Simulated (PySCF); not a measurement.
Gas-phase reaction: 3 H3SiSiCl3 + Si + 3 H2O ⇌ 2 Si2H6 + 3 SiCl3OH

Computed with PySCF and rigid-rotor harmonic-oscillator thermochemistry at 1 bar. † marks an energy on the PBE0/def2-TZVP geometry and frequencies; other levels use their own. MP2 freezes the core. 6-31G* has spherical d functions here. Open shells (unrestricted): Si (multiplicity 3, electronic degeneracy 9); the rest are closed-shell singlets. Spin-orbit splitting is ignored; it lowers the true energy and changes the entropy of Si. H3SiSiCl3, SiCl3OH: computed as isolated molecules; such fragments, hydroxides, amides, oligomers or adducts are transient or little studied in the gas. MP2 isn't extrapolated to the basis-set limit; its ΔH°(298 K) is -717.5 kJ in def2-SVP and -735.9 kJ in def2-TZVPP. The harmonic model lacks anharmonicity and excited electronic states, which grow with temperature; levels with a mode under 35 cm⁻¹ are left out. Internal rotation in H3SiSiCl3, Si2H6, SiCl3OH is treated as a harmonic vibration of one conformer, which makes the entropy rough.

ΔH° and ΔS° at 298 K: HF/6-31G* -671 kJ, -258 J/K; HF/def2-TZVP† -691 kJ, -260 J/K; M06-2X/def2-TZVP† -766 kJ, -260 J/K; MP2/def2-SVP† -718 kJ, -260 J/K.

With the heat capacities included, give log10 K (1 bar) at 500, 800, 1000, 1800, 2500 K from HF/6-31G*, HF/def2-TZVP†, M06-2X/def2-TZVP†, MP2/def2-SVP†.


| T (K) | HF/6-31G* | HF/def2-TZVP† | M06-2X/def2-TZVP† | MP2/def2-SVP† |
|---|---|---|---|---|
| 500 | 56.5 | 58.5 | 66.4 | 61.3 |
| 800 | 30.2 | 31.5 | 36.4 | 33.2 |
| 1000 | 21.5 | 22.5 | 26.5 | 23.9 |
| 1800 | 6.4 | 6.9 | 9.1 | 7.7 |
| 2500 | 1.2 | 1.6 | 3.2 | 2.2 |
